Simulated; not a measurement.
# Random alloy of the tetragonal HfO2-TiO2 line, x = 0.125 (96 atoms): relaxation and levels of theory

Which bonds does the relaxation leave, and how do the Kohn-Sham gap, forces and pressure change with k-mesh and functional?

Calculated with an electronic-structure code: Kohn-Sham DFT, PBE, PAW (set soft_2), plane waves; cutoff 420 eV, k-mesh 2×2×2, fermi-dirac smearing of 0.025 eV.

**The cell**

The cell holds 96 atoms: 28 Hf, 64 O and 4 Ti. Cell: a = 10.091 Å, b = 10.091 Å, c = 10.395 Å, α = 90.0°, β = 90.0°, γ = 90.0°. It derives from HfO2 (tetragonal HfO2-TiO2) and TiO2, repeated 2×2×2. Tetragonal HfO2-TiO2: 96 atoms, 4 of 32 Hf sites given to Ti at random, cell and internal coordinates interpolated linearly between the end members (Vegard's rule); not relaxed, displaced by a Gaussian of 0.02 Å. Lattice constants are starting values near those of PBE.

Cell and atoms were relaxed with PBE. The walk converged after 47 steps by the program's count, with a largest force component of 0.00737 eV/Å; it began at an r.m.s. force component of 0.51 eV/Å. The edges went from 10.091, 10.091, 10.395 to 10.358, 10.253, 10.662 Å, and the volume from 11.025 to 11.629 Å³ an atom (+5.5 %).

The input of the reference single point:

```yaml
crystal:
  lattice:
    - [10.35831, -0.01571, -0.02576]
    - [-0.01571, 10.21655, -0.86508]
    - [-0.02654, -0.89114, 10.62504]
  atoms:
    - { symbol: Hf, position: [0.23003, 0.3612, 0.14468] }
    - { symbol: Hf, position: [0.27078, 0.13672, 0.35302] }
    - { symbol: O, position: [0.08452, 0.96855, 0.07244] }
    - { symbol: O, position: [0.1613, 0.96435, 0.32321] }
    [... 90 atom lines left out ...]
    - { symbol: O, position: [0.63162, 0.72453, 0.98939] }
    - { symbol: O, position: [0.62093, 0.72817, 0.74118] }
kpoints:
  mp_grid: { grid: [2, 2, 2] }
hamiltonian:
  xc: pbe
scf:
  occupations: { method: fermi_dirac, width: 0.025 }
output:
  forces: true
  stress: true
  populations: true
  dos:
    method: { smearing: { sigma: 0.08 } }
    de: 0.05
    projected: { site_lists: { Hf: [Hf], O: [O], Ti: [Ti] } }
  eigenvalues: true
  write_density: true
  write_potential: true
  volumetric_format: npy
```

**Bonds after relaxation**

Bonds by pair of elements; cutoffs follow the first minimum of g(r), held within bounds set by covalent radii, and pairs that aren't listed don't count as bonded:

| pair A-B | cutoff (Å) | bonds | mean length (Å) | spread (Å) | shortest (Å) | B about A | A about B |
| --- | --- | --- | --- | --- | --- | --- | --- |
| O-Hf | 2.82 | 196 | 2.16 | 0.08 | 2.03 | 3.06 | 7 |
| O-Ti | 2.64 | 28 | 2.11 | 0.178 | 1.86 | 0.438 | 7 |

How many atoms have how many bonded neighbours:

| element | mean | 3 | 4 | 7 |
| --- | --- | --- | --- | --- |
| Hf | 7 | 0 | 0 | 28 |
| O | 3.5 | 32 | 32 | 0 |
| Ti | 7 | 0 | 0 | 4 |

**Levels of theory**

Single points at the relaxed geometry:

| functional | k-mesh | Kohn-Sham gap (eV) | pressure (GPa) | r.m.s. force component (eV/Å) | SCF cycles | time |
| --- | --- | --- | --- | --- | --- | --- |
| PBE | 2×2×2 | 2.811 | 0.00 | 0.002 | 11 | 14 s |
| PBE | 3×3×3 | 2.812 | 0.00 | 0.002 | 11 | 35 s |
| PBE | 1×1×1 | 2.816 | 0.03 | 0.007 | 11 | 4.7 s |
| HSE06 | 1×1×1 | 4.425 | -5.83 | 0.106 | 27 | 74 s |
| r2SCAN | 2×2×2 | 3.163 | -5.52 | 0.043 | 11 | 28 s |
| PBEsol | 2×2×2 | 2.788 | -7.15 | 0.041 | 11 | 18 s |

The gap is that between the highest filled and lowest empty Kohn-Sham level on the run's k-points. Cutoffs: 420 eV for PBE, HSE06 and PBEsol; 500 eV for r2SCAN.

**Findings**

The relaxation changed a cell angle by 9.6°, the edge ratios by 1.0 % and moved atoms by 0.53 Å r.m.s., so the cell may have left the structure that it is named for. The Kohn-Sham gap is 2.81 eV with PBE on the 2×2×2 mesh and 2.81 eV on 3×3×3. On the 1×1×1 mesh HSE06 changes the gap by +1.61 eV against PBE. Carrying that shift over to the 3×3×3 mesh gives 2.81 + 1.61 = 4.42 eV, an estimate that takes the shift to be alike at all k-points. On the reference's mesh the gap changes with r2SCAN by +0.35 eV and PBEsol by -0.02 eV. Against the reference the pressure changes with r2SCAN by -5.5 GPa and PBEsol by -7.2 GPa; a negative change means a smaller volume than PBE would take. The denser mesh moves the energy by +0.0 meV/atom and the pressure by -0.00 GPa.

Limits: All single points share the geometry relaxed with PBE. One random arrangement of the atoms on their sites. Spin–orbit coupling is left out, which matters for the levels of the heavy elements. In some runs the program notes that it cut back its plan to fit the GPU's memory, the exchange threshold is loose for the stress and the SCF threshold is loose for the stress.

Wall times in the study that this comes from, which may hold more runs than are used here (Hf7TiO16, 96 atoms), all on 1 × NVIDIA H100 80GB HBM3 with 6 threads of AMD EPYC 7R13 (Zen 3), shared host:

| run | level | k-mesh | cutoff | wall time |
| --- | --- | --- | --- | --- |
| SCF | PBE | 2×2×2 | 420 eV | 12 s |
| cell relaxation | PBE | 2×2×2 | 420 eV | 4.8 min |
| SCF and DOS | PBE | 2×2×2 | 420 eV | 14 s |
| SCF and DOS | PBE | 3×3×3 | 420 eV | 35 s |
| SCF and DOS | PBE | 1×1×1 | 420 eV | 4.7 s |
| SCF and DOS | HSE06 | 1×1×1 | 420 eV | 74 s |
| SCF and DOS | r2SCAN | 2×2×2 | 500 eV | 28 s |
| SCF and DOS | PBEsol | 2×2×2 | 420 eV | 18 s |

[Logs are printed without paths, hosts, clocks, repeated set-up lines and the standing remarks that a program may print on its own settings, such as how far it seeks lower states.]

[Hosts, paths, dates, database ids (printed as entryN), source tags and the programs' standing remarks are cut or masked in the printed files.]
